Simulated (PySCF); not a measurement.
CH$_{6}$BCl$_{2}$N (SMILES CB(Cl)Cl.N), singlet, geometry from GFN2-xTB. Base run: PBE/6-31G, polarisability (PySCF).

Input for PySCF:
```python
from pyscf import gto, scf, dft
from pyscf.prop import polarizability

mol = gto.M(
    atom='''
B    -0.209556   -0.099724   -0.196433
Cl    0.183573    1.689850   -0.022714
Cl    0.248723   -1.061280    1.304465
C    -1.679228   -0.408075   -0.763474
H    -1.869894    0.114464   -1.698411
H    -2.447569   -0.088965   -0.064268
H    -1.832333   -1.471676   -0.933237
N     0.919553   -0.600508   -1.289943
H     0.843493   -1.605419   -1.438864
H     1.835805   -0.388267   -0.894962
H     0.807729   -0.095193   -2.167416
''',
    basis='6-31g',
    charge=0,
    spin=0,
    verbose=3,
)

mf = dft.RKS(mol)
mf.xc = 'pbe'
mf.kernel()
alpha = mf.Polarizability().polarizability()[2, 2]
print('alpha_zz =', alpha)
```

Each row names what was changed in the base input (with any setting that the change needs).

```tsv
change	alpha_zz (bohr³)	basis functions	core-seconds (rough)
base	48.12	65	20
finite field (a.u.) = 2e-4; conv_tol = 1e-6	48.91	65	10
basis = 6-31G*	51.26	90	30
functional = pbe0	46.25	65	10
basis = 6-31+G*	62.63	110	30
finite field (a.u.) = 0.02; conv_tol = 1e-11	48.40	65	20
finite field (a.u.) = 0.005; conv_tol = 1e-11	48.14	65	20
functional = lda,vwn	48.46	65	10
finite field (a.u.) = 0.001; conv_tol = 1e-11	48.12	65	20
basis = STO-3G	22.15	39	10
finite field (a.u.) = 2e-4; conv_tol = 1e-11	48.12	65	20
finite field (a.u.) = 0.05; conv_tol = 1e-11	50.35	65	20
```

Finite-field rows take the second difference of the energy in a field along z; a small field with loose convergence shows SCF noise divided by the square of the field, and a large one adds hyperpolarisability.
